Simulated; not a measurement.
Starting geometry of a relaxation: [Si(Me)3Cl]+ (intended: bonds 1 Cl–Si, 9 C–H, 3 C–Si), torsions set: C1-Si2-C3-H9 = 180 deg, C1-Si2-C4-H12 = 180 deg.

```xyz
14

C     -0.7537     1.6067    -0.3828
Si     0.1569     0.1259     0.3957
C      1.6308    -0.4033    -0.6886
C     -1.0380    -1.3328     0.6653
Cl     0.8795     0.7057     2.2181
H     -1.1592     1.3519    -1.3570
H     -1.5798     1.9356     0.2412
H     -0.0885     2.4550    -0.5154
H      2.1584    -1.2478    -0.2545
H      1.3043    -0.6956    -1.6818
H      2.3481     0.4043    -0.8029
H     -0.5286    -2.1826     1.1089
H     -1.4752    -1.6646    -0.2722
H     -1.8551    -1.0580     1.3260
```
Charge +1, spin multiplicity 2.

Describe the outcome of relaxing it with PBE0/def2-TZVP, unrestricted as run.

After 9 energy evaluations the energy has fallen by 14.1 kcal/mol and the intended bonds are there. The end point (Cs): minimum. The set torsions now read 178, -178°.

Final geometry:
Bonds (Å): C1–Si2 2.187, C1–H6 1.089, C1–H7 1.086, C1–H8 1.086, Si2–C3 1.837, Si2–C4 1.837, Si2–Cl5 2.007, C3–H9 1.098, C3–H10 1.092, C3–H11 1.091, C4–H12 1.098, C4–H13 1.092, C4–H14 1.091; angles (°): Si2–C1–H6 96.0, Si2–C1–H7 101.2, Si2–C1–H8 101.2, H6–C1–H7 117.5, H6–C1–H8 117.5, H7–C1–H8 117.1, C1–Si2–C3 101.6, C1–Si2–C4 101.6, C1–Si2–Cl5 97.8, C3–Si2–C4 121.2, C3–Si2–Cl5 114.6, C4–Si2–Cl5 114.6, Si2–C3–H9 106.7, Si2–C3–H10 111.4, Si2–C3–H11 112.3, H9–C3–H10 108.3, H9–C3–H11 108.0, H10–C3–H11 110.0, Si2–C4–H12 106.7, Si2–C4–H13 111.4, Si2–C4–H14 112.3, H12–C4–H13 108.3, H12–C4–H14 108.0, H13–C4–H14 110.0.

At the end point <S²> = 0.75. Bonds are judged by distance (1.2 times the sum of covalent radii, 1.32 for bridging hydrogen, 1.5 where pieces are held stiffly; atoms across a flat four-ring of two O, N, S or halogen bridges, and doubly bridged s-block atoms, are not joined).
